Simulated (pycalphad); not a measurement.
# Phase fractions of Al-0.38Li-1.92Cu-1.93Mg (at.%)

Source of the numbers: pycalphad with the COST 507 light-alloy database (1999); pressure 1 atm. The data set is of 1999 and partly superseded. Not assessed as a whole: an extrapolation from subsystems, which can miss ternary compounds. Phase fractions are per mole of atoms. Kinetics are ignored, which matters at the lower temperatures.

```tsv
T (K)	LIQUID	FCC_A1	ALCU_THETA	SPHASE	ALCULI_TB	ALCULI_T1	ALCULI_T2
920	1.000	-	-	-	-	-	-
880	___	___	-	-	-	-	-
840	0.075	0.925	-	-	-	-	-
800	-	1.000	-	-	-	-	-
760	-	0.999	0.001	-	-	-	-
720	-	0.980	0.020	-	-	-	-
680	-	0.962	0.021	0.017	-	-	-
640	-	0.949	0.017	0.034	-	-	-
600	-	0.940	0.012	0.047	0.001	-	-
560	-	0.933	-	0.055	0.012	-	-
520	-	0.929	-	0.061	0.010	-	-
480	-	___	-	___	___	-	-
440	-	0.924	-	0.070	0.001	0.005	-
400	-	0.923	-	0.070	-	0.007	-
360	-	0.922	-	0.071	-	0.005	0.002
```

Q: What belongs in the gaps?

A: 
- 880, LIQUID: 0.253
- 880, FCC_A1: 0.747
- 480, FCC_A1: 0.927
- 480, SPHASE: 0.065
- 480, ALCULI_TB: 0.008

Database names, with the compositions (at.%) that they take in these runs: ALCU_THETA: Al 67 Cu 32; SPHASE: Al 50 Cu 25 Mg 25; ALCULI_TB: Al 60 Cu 32 Li 8; ALCULI_T1: Al 50 Li 25 Cu 25; ALCULI_T2: Al 57 Li 32 Cu 11. FCC_A1 is fcc.
